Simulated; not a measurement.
# What CaSe2 (built on the sites of a database entry of BaO2) distorts into

Wanted: the energy along a soft mode of CaSe2 (built on the sites of a database entry of BaO2) and the structure at the end.

Method: DFT PBE+D3(BJ), scalar-relativistic, plane waves, PAW.

The structure was built from a prototype and need not be the compound's stable phase.

### 1. Set-up

The structure is tetragonal, space group I4/mmm (No. 139). Conventional cell: a = 3.904 Å, b = 3.904 Å, c = 9.908 Å, α = 90.00°, β = 90.00°, γ = 90.00°. Ca has 10 Se at 3.02 to 3.73 Å nearest. Nearest to Se lie 1 Se at 2.46 Å and 5 Ca at 3.02 to 3.73 Å. Farther neighbours and most contacts between anions are not listed.

As a file:

```cif
data_structure
_symmetry_space_group_name_H-M 'P 1'
_symmetry_Int_Tables_number 1
_cell_length_a 5.6715
_cell_length_b 5.6715
_cell_length_c 5.6715
_cell_angle_alpha 139.735
_cell_angle_beta 139.735
_cell_angle_gamma 58.257
_cell_volume 75.52
loop_
_atom_site_label
_atom_site_type_symbol
_atom_site_fract_x
_atom_site_fract_y
_atom_site_fract_z
_atom_site_occupancy
Ca1 Ca 0.00000 0.00000 0.00000 1
Se2 Se 0.37594 0.37594 0.00000 1
Se3 Se 0.62406 0.62406 0.00000 1
```

### 2. Response at finite wavevector

The cell comes from relaxations at this level that are not shown. Stability and thermal properties need the whole zone. Linear response on a 2×2×2 q mesh gives force constants as far as a supercell of that size would.

input.yaml

```yaml
crystal:
  lattice:
    - [-1.9521082189, 1.9521082189, 4.9542337987]
    - [1.9521082189, -1.9521082189, 4.9542337987]
    - [1.9521082189, 1.9521082189, -4.9542337987]
  atoms:
    - { symbol: Ca, position: [0.0, 0.0, 0.0] }
    - { symbol: Se, position: [0.3759413487, 0.3759413487, 0.0] }
    - { symbol: Se, position: [0.6240586513, 0.6240586513, 0.0] }
kpoints:
  mp_grid: { grid: [12, 12, 12] }
hamiltonian:
  xc: pbe
  dispersion: d3bj
scf:
  occupations: { method: gaussian, width: 0.01 }
output:
  eigenvalues: true
phonons:
  method: dfpt
  qmesh: [2, 2, 2]
  temperatures: { t_max: 1000, t_step: 50 }
  qpath:
    path:
      - [[0.0, 0.0, 0.0], [0.0, 0.0, 0.5], [0.25, 0.25, 0.25], [0.0, 0.5, 0.0], [0.0, 0.0, 0.0], [0.5, 0.5, -0.5], [0.28881457, 0.71118543, -0.28881457]]
      - [[-0.28881457, 0.28881457, 0.28881457], [0.0, 0.0, 0.0]]
      - [[0.0, 0.0, 0.5], [-0.07762914, 0.07762914, 0.5]]
      - [[0.5, 0.5, -0.07762914], [0.5, 0.5, -0.5]]
    npoints: 10
```

On the command line:

```
$ dft run input.yaml --threads 4 --pin off --max-ram 7168MiB --backend cpu --events-out ev --progress --plain --runs-dir out
```

Numbers of over 12 decimals in the logs are rounded to 6 here.

Log:

```text
Warning: phonons: the dynamical matrix that this run interpolates holds no multipole term above the dipole-dipole one, and a site of this crystal is no centre of inversion, so its interpolated transverse optical and acoustic branches and sound speeds can stay off near Gamma, and the density of states and the thermodynamics with them. What a run solves at a wave vector of phonons.qpoints, Gamma apart, where the deck admits one, is free of this, and under fd what a larger phonons.supercell samples
Engine: dft, aarch64-unknown-linux-gnu
Pseudopotentials: kind: paw
Pseudopotential: Ca, paw, valence charge 10, recommended cutoff 420 eV (normal), Ca.paw
Pseudopotential: Se, paw, valence charge 16, recommended cutoff 420 eV (normal), Se.paw
Functional definition: PBE
  parameter kappa = 0.804
  parameter beta = 0.066725
  exchange = pbe_x(kappa = kappa, mu = beta*pi^2/3)
  correlation = pbe_c(beta = beta)
Crystal: 3 atoms, lattice volume = 75.517 Å³
Basis set: ecut = 420 eV, 1517 PW (Γ), exchange–correlation on 80×80×80 points (8 copies of the dense FFT grid, shifted against one another)
Bands: 26, of which v1, the nominal top of the filled ones, is band 21 counted from 1 (20 counted from 0)
Symmetry: 16 space group operations
k-points: 163 of 1728
Non-local potential: Ca, projectors of the file, l = 0: 3, l = 1: 2, l = 2: 2
Non-local potential: Se, projectors of the file, l = 0: 2, l = 1: 2, l = 2: 3, l = 3: 1
PAW form: soft (Blöchl's): semilocal exchange-correlation on the pseudo side does not see the compensation charge
PAW one-centre angular grid: Ca, 110 points (default); XC on 64 Gauss nodes
PAW one-centre angular grid: Se, 590 points (default); XC on 64 Gauss nodes
Initial density: superposition of atomic densities (neutral atoms: chi_scale 0, normalization atom), corrected by the library's trained network
Initial wavefunctions: pseudopotential atomic-orbital guess
Functional: x = pbe(κ = 0.804, μ = 0.219515), c = pbe(β = 0.066725)
SCF iter   1: F=—  HF=-12759.527038 eV  |F-HF|=—  |Δ(HF+E_count)|=         —  Δρ=2.69e-3  dr2=9.62e-3  ethr=1.77e-3  ⟨swp⟩=7.3  Hψ=21415  notcnv=0
preconditioner: auto → none  [insulator: Δε(μ)=0.175 eV  Ē_g=9.187 eV  σ=0.010 eV  W_gap=1.00  n_scr=14 (ndim 8)  ℏωp=16.0 eV  f_vac=0.002  D(μ)=0.00/eV (n_scr^D=0)  ε∞_Penn≈4.0]
SCF iter   2: F=—  HF=-12759.525876 eV  |F-HF|=—  |Δ(HF+E_count)|=   1.16e-3  Δρ=1.24e-3  dr2=1.80e-3  ethr=2.29e-5  ⟨swp⟩=3.8  Hψ=9637  notcnv=0  defer=163
SCF iter   3: F=—  HF=-12759.525495 eV  |F-HF|=—  |Δ(HF+E_count)|=   3.81e-4  Δρ=5.95e-4  dr2=1.89e-4  ethr=4.29e-6  ⟨swp⟩=2.4  Hψ=5760  notcnv=0  defer=163
SCF iter   4: F=—  HF=-12759.525588 eV  |F-HF|=—  |Δ(HF+E_count)|=   9.33e-5  Δρ=1.56e-4  dr2=2.05e-5  ethr=4.51e-7  ⟨swp⟩=2.1  Hψ=6256  notcnv=0  defer=163
SCF iter   5: F=—  HF=-12759.525590 eV  |F-HF|=—  |Δ(HF+E_count)|=   1.30e-6  Δρ=4.33e-5  dr2=1.68e-6  ethr=4.88e-8  ⟨swp⟩=2.1  Hψ=5541  notcnv=0  defer=163
SCF iter   6: F=—  HF=-12759.525590 eV  |F-HF|=—  |Δ(HF+E_count)|=   1.67e-7  Δρ=1.06e-5  dr2=8.96e-8  ethr=4.01e-9  ⟨swp⟩=2.0  Hψ=5703  notcnv=0  defer=163
SCF iter   7: F=—  HF=-12759.525590 eV  |F-HF|=—  |Δ(HF+E_count)|=   1.32e-8  Δρ=2.34e-6  dr2=4.66e-9  ethr=2.13e-10  ⟨swp⟩=2.1  Hψ=5939  notcnv=0  defer=163
SCF iter   8: F=—  HF=-12759.525590 eV  |F-HF|=—  |Δ(HF+E_count)|=   1.31e-9  Δρ=3.80e-7  dr2=6.02e-11  ethr=1.11e-11  ⟨swp⟩=2.0  Hψ=7499  notcnv=0  defer=163
SCF iter   9: F=-12759.525590 eV  HF=-12759.525590 eV  |F-HF|=0.00e0  |Δ(HF+E_count)|=  7.09e-11  Δρ=7.26e-8  dr2=2.60e-12  ethr=1.00e-12  ⟨swp⟩=9.0  Hψ=22729  notcnv=0
SCF 1 converged in 9 iterations: F = -12759.525590 eV  dr2 = 2.60e-12
  greatest PAW one-centre occupation: 1.000 electrons in one spin orbital (limit 2), on the Se atom at site 2 (counted from 0), in its partial waves of l = 2
Initial density: read from a saved state, or passed on in memory by an earlier SCF of this step, an earlier step, the calling program or the single point that the run made first
iter 1 solved again at ethr=5.70e-7 eV; its pass at ethr=3.10e-3 eV (dr2=2.39e-4 eV) is discarded
[...]
eigensolver tolerance schedule: the retry pair's looser diagonalisation over-reported the residual by 1052243.30 of it (diagonalisation noise at an unbounded share of the residual, at the tolerance the schedule requests for it); recorded, not acted on — ethr = c·dr2/N_el stays at c = 1.0e-1
preconditioner: auto → none  [insulator: Δε(μ)=0.168 eV  Ē_g=9.153 eV  σ=0.010 eV  W_gap=1.00  n_scr=14 (ndim 8)  ℏωp=16.0 eV  f_vac=0.003  D(μ)=0.00/eV (n_scr^D=0)  ε∞_Penn≈4.1]
[...]
iter 8 did not close the SCF: its close was put off for the readings that it lacked (scf_convergence_deferred on its scf_iter line)
SCF iter   8: F=-12759.525590 eV  HF=-12759.525590 eV  |F-HF|=7.28e-12  |Δ(HF+E_count)|=  3.64e-12  Δρ=6.88e-9  dr2=3.39e-14  ethr=1.00e-12  ⟨swp⟩=1.0  Hψ=4238  notcnv=0
SCF iter   9: F=-12759.525590 eV  HF=-12759.525590 eV  |F-HF|=1.82e-12  |Δ(HF+E_count)|=  1.82e-12  Δρ=4.94e-9  dr2=1.74e-14  ethr=1.00e-12  ⟨swp⟩=1.0  Hψ=9128  notcnv=0
SCF 2 converged in 9 iterations: F = -12759.525590 eV  dr2 = 1.74e-14
k-points: 476 of 1728 (irreducible under 2 space group operations, time reversal used)
iter 1 solved again at ethr=3.37e-7 eV; its pass at ethr=3.10e-3 eV (dr2=1.42e-4 eV) is discarded
SCF iter   1: F=—  HF=-12759.525590 eV  |F-HF|=—  |Δ(HF+E_count)|=         —  Δρ=3.42e-7  dr2=5.93e-11  ethr=3.37e-7  ⟨swp⟩=2.6  Hψ=77621  notcnv=0  defer=1422
eigensolver tolerance schedule: the retry pair's looser diagonalisation over-reported the residual by 2391525.43 of it (diagonalisation noise at an unbounded share of the residual, at the tolerance the schedule requests for it); recorded, not acted on — ethr = c·dr2/N_el stays at c = 1.0e-1
preconditioner: auto → none  [insulator: Δε(μ)=0.168 eV  Ē_g=9.163 eV  n_scr=14 (ndim 8)  ℏωp=16.0 eV  f_vac=0.003  ε∞_Penn≈4.0]
SCF iter   2: F=—  HF=-12759.525590 eV  |F-HF|=—  |Δ(HF+E_count)|=   3.35e-7  Δρ=2.22e-7  dr2=6.96e-11  ethr=1.00e-12  ⟨swp⟩=6.9  Hψ=76667  notcnv=0
SCF iter   3: F=-12759.525590 eV  HF=-12759.525590 eV  |F-HF|=3.27e-11  |Δ(HF+E_count)|=  6.55e-11  Δρ=1.24e-7  dr2=1.05e-11  ethr=1.00e-12  ⟨swp⟩=3.0  Hψ=28004  notcnv=0
SCF 3 converged in 3 iterations: F = -12759.525590 eV  dr2 = 1.05e-11
NSCF: frozen V_eff on 55 k-points
[...]
SCF iter   2: F=—  HF=-12759.519011 eV  |F-HF|=—  |Δ(HF+E_count)|=   1.55e-6  Δρ=3.76e-5  dr2=2.71e-7  ethr=2.22e-9
SCF iter   3: F=-12759.519011 eV  HF=-12759.519011 eV  |F-HF|=4.97e-8  |Δ(HF+E_count)|=   7.21e-7  Δρ=1.04e-5  dr2=3.22e-8  ethr=6.46e-10
SCF 1 converged in 3 iterations: F = -12759.519011 eV  dr2 = 3.22e-8
DFPT response loops at Γ: preconditioner auto → Resta (q_TF=auto, 2.474 Å⁻¹)  ε∞=18.1 (no band partly filled); β = 1.00, the filter's whole step (`scf.mixing.beta` (0.50) is not read by the response loops at its default; to damp them type it under 1.00, their step now; it binds the ground state too); Broyden in place of MSR1
NSCF: frozen V_eff on 163 k-points
NSCF: frozen V_eff on 280 k-points
DFPT response loops at q = (0, 0, 0) (fractional): preconditioner auto → Resta (q_TF=auto, 2.474 Å⁻¹)  ε∞=18.9 (no band partly filled); β = 1.00, the filter's whole step (`scf.mixing.beta` (0.50) is not read by the response loops at its default; to damp them type it under 1.00, their step now; it binds the ground state too); Broyden in place of MSR1
NSCF: frozen V_eff on 952 k-points
DFPT response loops at q = (0, 0, -0.5) (fractional): mixed as the last ones told, above
NSCF: frozen V_eff on 952 k-points
DFPT response loops at q = (0, -0.5, 0) (fractional): mixed as the last ones told, above
NSCF: frozen V_eff on 560 k-points
DFPT response loops at q = (-0.5, -0.5, -0.5) (fractional): mixed as the last ones told, above
SCF converged after 9 iterations
Free energy (F): -12759.525590 eV
Harris-Foulkes:  -12759.525590 eV  (|F-HF|=0.00e0)
Internal energy: -12759.525590 eV  (E = F + TS)
E sigma→0 (E₀):  -12759.525590 eV
Fermi energy:    8.429659 eV
--- Per-component energies (eV) ---
  E_band       = -895.021997
  E_kinetic    = 517.117055
  E_local      = -5688.793640  (includes V_loc(G=0)·N_el)
  E_nonlocal   = -1127.798056
  E_hartree    = 2700.342896
  E_xc         = -347.272903
  E_vxc        = -369.652830  (∫ρ·V_xc dr)
  E_paw        = -4680.859796  (= ΣΔE_a)
  E_vpaw       = 373.420902  (= ΣTr[D̂ρ^β])
  E_aug_tail   = -0.001161  (compensation charges beyond the density's cutoff)
  E_ewald      = -4131.201941
  E_disp       = -1.058044  (pairwise vdW)
  E_smearing   = -0.000000  (= −TS)
  E_closure    = 0.000000  (closes the sum)
  Σ components = -12759.525590   (vs F -12759.525590, Δ=0.00e0)
--- Band table (eV; the first three rows and the last of 163) ---
  k-point 0: bands = [... 17 lower, 6.4356, 6.4356, 7.0857, 7.0857, 9.7623, 10.0849, 11.4388, 12.1464, ... 1 higher]
  k-point 1: bands = [... 17 lower, 6.0162, 6.2265, 6.8940, 7.0865, 10.1077, 10.1409, 11.8223, 12.5164, ... 1 higher]
  k-point 2: bands = [... 17 lower, 5.2811, 5.8013, 6.4374, 7.0416, 10.2412, 11.0352, 12.0024, 12.7674, ... 1 higher]
  k-point 162: bands = [... 17 lower, 5.8435, 5.8435, 8.1070, 8.1070, 8.5131, 9.5505, 10.8357, 12.1894, ... 1 higher]
--- Phonons (Γ-DFPT): 4 representative perturbations + reference (Σ response iterations 12) ---
  ASR residual: 7.795e-5 → 0.000e0 eV/Å²; symmetrization residual: 6.346e-6 eV/Å²
  pairwise dispersion correction: d3bj (s6 = 1.0, s8 = 0.7875, a1 = 0.4289, a2_bohr = 4.4407), with the weights of each atom's references fixed at the reference crystal's, and the forces and stress that the weights' published response gives there kept as a pressure on the atom's counted neighbours (hamiltonian.dispersion)
  ASR residual per site (eV/Å²): 7.80e-5 4.61e-5 4.61e-5
  Γ frequencies (cm⁻¹): -18.37 -18.37 0.00 0.00 0.00 145.86 164.64 164.64 249.34
  Unit cell's response to a homogeneous field: 3 representative field directions (Σ response iterations 18)
  ε∞ (high-frequency dielectric tensor):
        8.766668    -0.000000    -0.000000
       -0.000000     8.766668     0.000000
       -0.000000     0.000000    11.332728
  ε⁰ (static dielectric tensor): not given — the deck does not say what the cell's rigid motions are, and on a molecule in a box or a wire the rigid rotations would enter the sum over the modes at Γ. For a crystal or a slab, whose only rigid motions are the translations, set phonons.rigid_motions: translations.
  Born effective charges Z* (e; rows j = field, columns β = displacement):
    site 0:
         2.81263   -0.00000   -0.00000
        -0.00000    2.81263    0.00000
        -0.00000    0.00000    2.09662
    site 1:
        -1.40632    0.00000    0.00000
         0.00000   -1.40632   -0.00000
         0.00000   -0.00000   -1.04831
    site 2:
        -1.40632   -0.00000    0.00000
        -0.00000   -1.40632   -0.00000
        -0.00000   -0.00000   -1.04831
  Z* charge neutrality: 2.520e-3 e pre-enforcement
  solved inside a basis spanned on the 12×12×12 k-mesh, on 14×14×18 k-points transformed towards the longest dipole: ε∞ is read to err by 3.6e-2, Z* by 1.8e-2 e; Z* is corrected for what the basis lacks
  optical modes at Γ without the LO–TO term, one row a degenerate level:
      ω (cm⁻¹)  modes    IR ((D/Å)²/amu)
        -18.37      2             0.0000
        145.86      1             3.1726
        164.64      2            11.4189
        249.34      1             0.0000
  optical modes at Γ + LO–TO along q̂ = [1.0000, 0.0000, 0.0000]:
      ω (cm⁻¹)  modes    IR ((D/Å)²/amu)
        -18.37      2             0.0000
        145.86      1             3.1726
        164.64      1             5.7094
        213.31      1             5.7094
        249.34      1             0.0000
  optical modes at Γ + LO–TO along q̂ = [0.0000, 1.0000, 0.0000]:
      ω (cm⁻¹)  modes    IR ((D/Å)²/amu)
        -18.37      2             0.0000
        145.86      1             3.1726
        164.64      1             5.7094
        213.31      1             5.7094
        249.34      1             0.0000
  optical modes at Γ + LO–TO along q̂ = [0.0000, 0.0000, 1.0000]:
      ω (cm⁻¹)  modes    IR ((D/Å)²/amu)
        -18.37      2             0.0000
        164.64      2            11.4189
        170.83      1             3.1726
        249.34      1             0.0000
--- Phonons (arbitrary-q DFPT): 4 irreducible q on the 2×2×2 mesh ---
  q = [0.0000, 0.0000, 0.0000] (star 1, of the zone-centre solve; hermiticity 1.31e-6, symmetrization 4.00e-13): -18.37 -18.37 -0.00 -0.00 0.00 145.86 164.64 164.64 249.34
  q = [0.0000, 0.0000, -0.5000] (star 2, 4 solved perturbations in 1512 linear systems a pass and spin channel, the states on 476 of 1728 k-point pairs; hermiticity 1.02e-6, symmetrization 5.17e-13): 56.77 86.83 89.34 98.90 100.61 107.78 190.40 192.90 240.89
  q = [0.0000, -0.5000, 0.0000] (star 4, 6 solved perturbations on 476 of 1728 k-point pairs; hermiticity 1.28e-6, symmetrization 2.73e-13): -58.30 61.68 67.08 71.43 129.17 133.77 159.87 211.30 263.14
  q = [-0.5000, -0.5000, -0.5000] (star 1, 4 solved perturbations in 886 linear systems a pass and spin channel, the states on 280 of 1728 k-point pairs; hermiticity 1.26e-6, symmetrization 6.31e-13): -34.47 -34.47 40.31 40.31 72.30 145.61 166.32 166.32 250.11
  sum rule: each row above includes the acoustic sum rule's correction from the zone centre's row sums; it moved no ω² by more than (0.73 cm⁻¹)²
  mesh force constants: q→R imaginary residual 5.71e-18; ASR residual 7.795e-5 → 0.000e0 eV/Å²; symmetrization residual 7.105e-15 eV/Å²
  interpolated dispersion: 95 rows × 9 modes
  density of states and harmonic sums: on the 18×18×22 q-mesh, interpolated from the force constants of a 2×2×2 supercell (with the dipole–dipole term)
  largest difference from the sums on the solved wave vectors: F 1.85e-1 eV, S 2.49e-4 and C_V 6.32e-5 eV/K
  zero-point energy: 0.066320 eV/cell   skipped modes (ω ≤ 0): 1178, of them read as no rigid motion or as one in doubt: 1175 (6.409e-1 modes/cell left out, lowest -58.30 cm⁻¹)   left out of the sums: 7.13e-2 of the cell's modes: C_V's classical limit lies that fraction below 3 k_B per atom; for a crystal, a wire or a layer, F and S can be off by more, and a phonons.interpolated_qmesh denser along its periods is the remedy for the sampling
```

Run time: 22 min. Hardware: 4 threads of Arm Neoverse N1, shared host; peak memory 4.7 GiB.

Numbers from this step:

* gap on the k-mesh: 0.1676 eV
* volume per atom: 25.17 Å³
* sum-rule residual before enforcement: 7.80e-5 eV/Å²
* lowest frequency on the path: -58.30 cm⁻¹
* point group: 4/mmm
* highest frequency on the path or at a solved wavevector: 263.1 cm⁻¹
* highest optical mode at the zone centre (no LO-TO term): 249.3 cm⁻¹
* lowest optical zone-centre mode: -18.37 cm⁻¹
* lowest mode on the q mesh (acoustic modes at Γ apart): -58.3 cm⁻¹

Frequencies (cm⁻¹) solved at each irreducible wavevector; negative means imaginary. Frequencies by wavevector, by row:

```
q in reciprocal lattice units  star  mode 1  mode 2  mode 3  mode 4  mode 5  mode 6  mode 7  mode 8  mode 9
                        0 0 0     1   -18.4   -18.4       0       0       0   145.9   164.6   164.6   249.3
                     0 0 -0.5     2    56.8    86.8    89.3    98.9   100.6   107.8   190.4   192.9   240.9
                     0 -0.5 0     4   -58.3    61.7    67.1    71.4   129.2   133.8   159.9   211.3   263.1
               -0.5 -0.5 -0.5     1   -34.5   -34.5    40.3    40.3    72.3   145.6   166.3   166.3   250.1
```

Interpolated from a 2×2×2 q mesh, rough between the solved points, with the LO-TO term (at Γ the limit along the path; where Γ stands inside the path, tables give the limit on arrival). The phonon branches at the labelled points (cm⁻¹):

```
     point  branch 1  branch 2  branch 3  branch 4  branch 5  branch 6  branch 7  branch 8  branch 9
         Γ       -18       -18         0         0         0       146       165       213       249
   halfway       -30        63        73        74       105       128       190       192       251
         X        57        87        89        99       101       108       190       193       241
   halfway        58        85        86        98       104       108       191       193       241
         P        59        83        83        98       107       107       192       192       241
   halfway        59        66        73        83       108       125       179       202       250
         N       -58        62        67        71       129       134       160       211       263
   halfway       -46       -19        46        76        96       136       164       211       254
         Γ       -18       -18         0         0         0       147       165       208       249
   halfway       -47       -47        46        46        51       159       166       166       250
         M       -34       -34        40        40        72       146       166       166       250
   halfway        -9        33        62        72        78       135       163       190       251
         S       -54        63        65        76       123       135       160       209       260
jump to S0       -54        63        65        76       123       135       160       209       260
   halfway       -49       -28        48        82       106       136       163       214       257
         Γ       -18       -18         0         0         0       146       165       213       249
 jump to X        57        87        89        99       101       108       190       193       241
   halfway        58        86        91        93       105       107       190       193       241
         R        59        85        86        94       104       109       189       194       242
jump to G′        59        85        86        94       104       109       189       194       242
   halfway        49        56        68        74        89       126       178       188       250
         M       -34       -34        40        40        72       146       166       166       250
```

The phonon branches as a text plot (rows in cm⁻¹; labels by their first letter):

```
    256 |*****           **********   ****************       ****
    243 |     ***********          ***                *******
    230 |
    216 |*                 ******               *******
    203 | ***           ***      ***         ***
    189 |   *************                  **          ******
    176 | **             **         *     *                *****
    163 |*                 ****************************         *
    149 |*                        **   ****          **         *
    136 | ***             ********         **********        ***
    122 |    ***       ********               ** **        **
    109 |    ********** **     *                   *   ****
     96 |   *   ********        *            *         ******
     82 |     ************   ****           ** *****   *****
     69 |  ****         ******   *     **********   *    ********
     56 | ***   ********   ***** *    *    ***   ** *  **  ****
     42 | *    *         *      * *  ******     *  * *      *****
     29 |***                  *  *****      *    *  * *       **
     15 |**   *                *   **      *         **
      2 |
    -11 |*                                * *     *            *
    -25 |    *            *     * ***     *        * **         *
    -38 |****                    **  * ***   *      **
    -52 |                  ******     *       ******
         Γ        X  P      N      Γ     M    S|S     ΓR|G      M
```

Symmetry leaves 4 wavevectors to solve. The lowest mode among them, the acoustic zeros apart, lies at q = (0, -0.5, 0) and is imaginary, 58.3i cm⁻¹, so the energy falls along it.

(Part 1 of 2 ends here.)

[Logs are printed without paths, hosts, clocks, repeated set-up lines and the standing remarks that a program may print on its own settings, such as how far it seeks lower states.]

[Hosts, paths, dates, database ids (printed as entryN), source tags and the programs' standing remarks are cut or masked in the printed files.]
